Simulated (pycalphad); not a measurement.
CALPHAD calculation (pycalphad, COST 507 light-alloy database (1999)), 1 atm. The database dates from 1999; later assessments differ in places, in temperatures and in the compounds included. Phase fractions are per mole of atoms.

**Question.** Give the equilibrium state of Mn-6.8Ti (at.%) at 902 °C.

**Answer.** α-Mn, fraction 0.816, with 7.3 Ti at.%; β-Mn, fraction 0.184, with 4.7 Ti at.%.
